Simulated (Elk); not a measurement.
Elk run on CdS (R3m, 2 atoms in the cell): self-consistent single point.

Computed with PBE, all-electron FP-LAPW, Elk's shipped species files, APW+lo basis with extra local orbitals (Elk 10.2.4).

```
CELL_PARAMETERS angstrom
      0.00000     2.89545     2.89545
      2.89545     0.00000     2.89545
      2.89545     2.89545     0.00000
ATOMIC_POSITIONS crystal
  Cd 0.00498 0.00498 0.00498
  S  0.25000 0.25000 0.25000
```

Reference input (self-consistent single point, DFT, PBE, all-electron FP-LAPW, Elk's shipped species files, APW+lo basis with extra local orbitals): xctype = 20; rgkmax = 8; swidth = 0.000734986 Ha; ngridk = 3 3 3; gmaxvr = 14 1/bohr; nxlo = 2; lorbcnd = true; rmtscf = 0.91; lmaxi = 3; maxscl = 100. This run's input differs from it in these lines:

```diff
@@ -27,2 +27,8 @@
 
+epspot
+  3.7e-16
+
+epsengy
+  3.7e-14
+
 maxscl
```

The program printed (abridged):

```
│ Self-consistent loop started │
│ Loop number : 1 │
 total energy                :     -5997.68417647
│ Loop number : 2 │
 total energy                :     -5997.76219395
RMS change in Kohn-Sham potential (target) :   0.2998372638     (  0.3700000000E-15)
Absolute change in total energy (target)   :   0.7801747760E-01 (  0.3700000000E-13)
│ Loop number : 3 │
 total energy                :     -5997.55941505
RMS change in Kohn-Sham potential (target) :   0.2862750017     (  0.3700000000E-15)
Absolute change in total energy (target)   :   0.1832745242     (  0.3700000000E-13)
│ Loop number : 4 │
   [... lines left out ...]
Absolute change in total energy (target)   :   0.5483525456E-07 (  0.3700000000E-13)
│ Loop number : 98 │
 total energy                :     -5995.39167734
RMS change in Kohn-Sham potential (target) :   0.1591351960E-08 (  0.3700000000E-15)
Absolute change in total energy (target)   :   0.3514651326E-07 (  0.3700000000E-13)
│ Loop number : 99 │
 total energy                :     -5995.39167726
RMS change in Kohn-Sham potential (target) :   0.1703318056E-08 (  0.3700000000E-15)
Absolute change in total energy (target)   :   0.6922982720E-07 (  0.3700000000E-13)
│ Loop number : 100 │
Reached self-consistent loops maximum

Energies :
 Fermi                       :     0.151016630331
 total energy                :     -5995.39167732

Density of states at Fermi energy :   0.1359761345E-06
 (states/Hartree/unit cell)

Estimated indirect band gap :   0.4022002016E-01
 from k-point      1 to k-point      1
Estimated direct band gap   :   0.4022002016E-01
 at k-point      1

Charges :
 core                        :    40.00000000
 valence                     :    24.00000000
 interstitial                :    3.909263139
 muffin-tins (core leakage)
  species :    1 (Cd)
   atom    1                 :    46.16575982     (  0.8629839204E-03)
  species :    2 (S)
   atom    1                 :    13.92497704     (  0.2595656535E-03)
 total in muffin-tins        :    60.09073686
 total calculated charge     :    63.99614477
 total charge                :    64.00000000
 error                       :   0.3855231241E-02

│ Self-consistent loop stopped │
```

The run ended unconverged after 100 iterations. 

The starting cell has typed, rounded lattice constants, without a prior relaxation at this level. Its lattice was rescaled by up to half a per cent. One atom was moved a little off its site on purpose. Values depend on the basis (sphere radii, cutoffs, local orbitals), which need not be converged.

Cost on one core of a shared machine: roughly 2 min.
